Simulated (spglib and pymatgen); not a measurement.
**ZnBr$_{2}$: one structure**

A powder of ZnBr2 is trigonal.

Simulated powder pattern, Cu Kα, λ = 1.54184 Å (kinematic, ideal powder, no thermal factors, no anomalous dispersion; the 18 strongest lines at most, above 1 %, up to 2θ = 90°):

```json
[
 {"2θ (°)": "12.04", "I/Imax (%)": "99"},
 {"2θ (°)": "27.34", "I/Imax (%)": "8.9"},
 {"2θ (°)": "28.24", "I/Imax (%)": "22"},
 {"2θ (°)": "31.61", "I/Imax (%)": "100"},
 {"2θ (°)": "39.55", "I/Imax (%)": "35"},
 {"2θ (°)": "42.75", "I/Imax (%)": "29"},
 {"2θ (°)": "47.76", "I/Imax (%)": "35"},
 {"2θ (°)": "49.44", "I/Imax (%)": "16"},
 {"2θ (°)": "53.48", "I/Imax (%)": "21"},
 {"2θ (°)": "58.41", "I/Imax (%)": "17"},
 {"2θ (°)": "63.69", "I/Imax (%)": "8.2"},
 {"2θ (°)": "66.01", "I/Imax (%)": "7.7"},
 {"2θ (°)": "74.50", "I/Imax (%)": "7.8"},
 {"2θ (°)": "78.69", "I/Imax (%)": "14"},
 {"2θ (°)": "82.97", "I/Imax (%)": "13"},
 {"2θ (°)": "83.37", "I/Imax (%)": "7.7"},
 {"2θ (°)": "85.48", "I/Imax (%)": "7.6"},
 {"2θ (°)": "89.05", "I/Imax (%)": "5.8"}
]
```

Assign Miller indices and find the cell.

Centring R, a = b = 3.8086 Å, c = 22.0561 Å, α = β = 90.00°, γ = 120.00°. Lines: 12.04° (0003), 27.34° (1 0 -1 1), 28.24° (0 1 -1 2), 31.61° (1 0 -1 4), 39.55° (1 0 -1 7), 42.75° (0 1 -1 8), 47.76° (1 1 -2 0), 49.44° (1 1 -2 3), 53.48° (0 1 -1 11), 58.41° (0 2 -2 4), 63.69° (0 2 -2 7), 66.01° (2 0 -2 8), 74.50° (2 0 -2 11), 78.69° (2 1 -3 4), 82.97° (1 1 -2 15), 83.37° (2 1 -3 7), 85.48° (1 2 -3 8), 89.05° (3 0 -3 0). The structure behind the pattern has space group R-3m, hexagonal axes (No. 166); the lines alone need not fix it.

Coordinates from mp-569960 of the Materials Project (computed, not measured). Worked out with spglib and pymatgen to 0.01 Å.
